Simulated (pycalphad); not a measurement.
Computed with pycalphad from the COST 507 light-alloy database (1999), at 1 atm. These are 1990s assessments: newer ones move some temperatures and phases.

Task: How does the equilibrium phase assembly of Al-50Cu (at.%) change on cooling from 1777 °C to 277 °C?

Result: 
| T (°C) | phases above | phases below |
|---|---|---|
| 833.2 | liquid | ALCU_EPSILON + liquid |
| 624.9 | ALCU_EPSILON + liquid | ALCU_ETA + liquid |
| 595.9 | ALCU_ETA + liquid | ALCU_ETA + ALCU_THETA |
Changes were sought between steps of 75 K, so a narrower field can be missed.

Database names, with the compositions (at.%) that they take in these runs: ALCU_EPSILON: Cu 54-57 Al 43-46; ALCU_ETA: Cu 50 Al 49; ALCU_THETA: Al 67 Cu 33.
